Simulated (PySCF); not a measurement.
Gas-phase reaction: 2 SiOF₂ → SiF₄ + 2 O + Si

Method: PySCF energies (xtb for GFN2) plus ideal-gas RRHO corrections (1 bar). † marks an energy on the PBE0/def2-TZVP geometry and frequencies; other levels use their own. MP2 and CCSD(T) freeze the core. 6-31G* has spherical d functions here. Open shells (unrestricted): O (multiplicity 3, electronic degeneracy 9), Si (multiplicity 3, electronic degeneracy 9); the rest are closed-shell singlets. GFN2 has no spin-polarisation term. Spin-orbit splitting is ignored; it lowers the true energy and changes the entropy of O, Si. B3LYP is the form with VWN-RPA correlation. SiOF₂: computed as isolated molecules; such fragments, hydroxides, amides, oligomers or adducts are transient or little studied in the gas. MP2 isn't extrapolated to the basis-set limit; its ΔH°(298 K) is 1055.2 kJ in def2-SVP and 1190.7 kJ in def2-TZVPP. CCSD(T) isn't extrapolated to the basis-set limit; its ΔH°(298 K) is 954.4 kJ in def2-SVP and 1079.5 kJ in def2-TZVPP. The harmonic model lacks anharmonicity and excited electronic states, which grow with temperature; levels with a mode under 35 cm⁻¹ are left out.

```json
[
 {"level": "B3LYP/6-31G*", "ΔE electronic, kJ": "1059", "ΔH°(298 K), kJ": "1049", "ΔS°(298 K), J/K": "221", "ΔG°(1400 K), kJ": "725"},
 {"level": "CCSD(T)/def2-TZVPP†", "ΔE electronic, kJ": "1089", "ΔH°(298 K), kJ": "1079", "ΔS°(298 K), J/K": "222", "ΔG°(1400 K), kJ": "753"},
 {"level": "GFN2-xTB", "ΔE electronic, kJ": "2204", "ΔH°(298 K), kJ": "2193", "ΔS°(298 K), J/K": "228", "ΔG°(1400 K), kJ": "1857"},
 {"level": "MP2/def2-SVP†", "ΔE electronic, kJ": "1065", "ΔH°(298 K), kJ": "1055", "ΔS°(298 K), J/K": "222", "ΔG°(1400 K), kJ": "729"},
 {"level": "MP2/def2-TZVPP†", "ΔE electronic, kJ": "1200", "ΔH°(298 K), kJ": "1191", "ΔS°(298 K), J/K": "222", "ΔG°(1400 K), kJ": "865"},
 {"level": "PBE0/def2-QZVP†", "ΔE electronic, kJ": "1116", "ΔH°(298 K), kJ": "1106", "ΔS°(298 K), J/K": "222", "ΔG°(1400 K), kJ": "780"},
 {"level": "PBE0/def2-TZVP", "ΔE electronic, kJ": "1109", "ΔH°(298 K), kJ": "1099", "ΔS°(298 K), J/K": "222", "ΔG°(1400 K), kJ": "773"},
 {"level": "r2SCAN/def2-TZVP†", "ΔE electronic, kJ": "1156", "ΔH°(298 K), kJ": "1146", "ΔS°(298 K), J/K": "222", "ΔG°(1400 K), kJ": "820"},
 {"level": "LDA/def2-TZVP†", "ΔE electronic, kJ": "1420", "ΔH°(298 K), kJ": "1410", "ΔS°(298 K), J/K": "222", "ΔG°(1400 K), kJ": "1084"}
]
```
ΔH° is lowest at B3LYP/6-31G* and highest at GFN2-xTB. No reference value is set beside these.
